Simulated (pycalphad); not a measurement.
Computed with pycalphad from the COST 507 light-alloy database (1999), at 1 atm. The data set is of 1999 and partly superseded. Kinetics are ignored, which matters at the lower temperatures.

Molar enthalpy of Ta-14.74Ti (wt.%) in equilibrium (SER reference):

| T (K) | H (kJ/mol) | phases |
|---|---|---|
| 3500 | 140.78 | LIQUID |
| 3350 | 134.26 | LIQUID |
| 3200 | 127.73 | LIQUID |
| 3050 | 121.20 | LIQUID |
| 2900 | 114.69 | LIQUID |
| 2750 | 108.22 | LIQUID |
| 2675 | 105.00 | LIQUID |
| 2600 | 93.32 | LIQUID + BCC_A2 |
| 2450 | 71.19 | BCC_A2 + LIQUID |
| 2375 | 68.17 | BCC_A2 |
| 2300 | 65.40 | BCC_A2 |
| 2150 | 60.01 | BCC_A2 |
| 2000 | 54.80 | BCC_A2 |
| 1850 | 49.79 | BCC_A2 |
| 1700 | 44.97 | BCC_A2 |
| 1550 | 40.30 | BCC_A2 |
| 1400 | 35.77 | BCC_A2 |
| 1250 | 31.35 | BCC_A2 |
| 1100 | 27.02 | BCC_A2 |
| 950 | 22.77 | BCC_A2 |
| 800 | 17.38 | BCC_A2 + HCP_A3 |
| 650 | 10.98 | BCC_A2 + HCP_A3 |
| 500 | 5.83 | BCC_A2 + HCP_A3 |

Cooling from 2675 K to 2375 K, across the freezing range, releases 36.8 kJ/mol, or 287 J/g. The slope is 43 J/(mol K) in the liquid and 37 J/(mol K) just below the solidus, where it includes any heat of precipitation. Liquidus 2671 K, solidus 2448 K. Changes were sought between steps of 75 K, so a narrower field can be missed.

BCC_A2 is bcc; HCP_A3 is hcp.
